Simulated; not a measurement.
These are the program with frozen-core CCSD(T)/cc-pVTZ // PBE0-D4/def2-TZVP values and carry that method's errors.

Input for the program:
```yaml
crystal:
  periodic: [false, false, false]
  atoms:
    - { symbol: O, position_ang: [-0.824502, 0.359702, -0.002457] }
    - { symbol: B, position_ang: [0.491252, 0.58705, 0.001772] }
    - { symbol: F, position_ang: [1.402255, -0.370467, 0.004277] }
    - { symbol: H, position_ang: [-1.069005, -0.576285, -0.003593] }
basis:
  gaussian: { orbitals: cc-pVTZ }
correlation:
  method: ccsd_t
magnetization:
  spin_polarized: true
  initial_magnetization: 1
```

Output:

```
Functional definition: HF
638 factors; integrals over basis functions are off by at most 1.6e-3 eV
mean field evaluation 1: about -5431.1661 eV, gradient 2.6e1 eV
mean field evaluation 2: about -5431.1693 eV, gradient 2.6e1 eV
mean field evaluation 4: about -5434.0152 eV, gradient 2.6e0 eV
mean field evaluation 8: about -5434.1173 eV, gradient 2.2e-1 eV
mean field evaluation 16: about -5434.1004 eV, gradient 9.1e-1 eV
mean field -5434.11791122 eV, -199.7001498598 hartree, gradient 2.9e-6 eV, S^2 0.752726; 0 other end points of the search recorded, 0 dependent functions left out
3 core orbitals not correlated
reference -5434.11791122 eV, -199.7001498598 hartree; 9, 8 occupied and 92, 93 virtual orbitals, 638 factors
second order -15.30166432 eV of doubles, -0.00000000 eV of singles
cycle   1  -15.07051723 eV  change    2.3e-1 eV  update   7.9e-2
cycle   2  -15.38112732 eV  change   -3.1e-1 eV  update   2.3e-2
cycle   3  -15.46042047 eV  change   -7.9e-2 eV  update   1.4e-2
cycle   4  -15.44857337 eV  change    1.2e-2 eV  update   3.9e-3
cycle   5  -15.44638921 eV  change    2.2e-3 eV  update   1.7e-3
cycle   6  -15.44728119 eV  change   -8.9e-4 eV  update   5.4e-4
cycle   7  -15.44723026 eV  change    5.1e-5 eV  update   2.3e-4
cycle   8  -15.44723842 eV  change   -8.2e-6 eV  update   7.2e-5
cycle   9  -15.44725279 eV  change   -1.4e-5 eV  update   2.4e-5
cycle  10  -15.44724298 eV  change    9.8e-6 eV  update   7.6e-6
perturbative correction -0.51398757 eV, -0.0188886949 hartree
Total energy: -5450.07914177 eV, -200.2867142636 hartree
```

Cost: about 26 core-seconds (a rough figure).
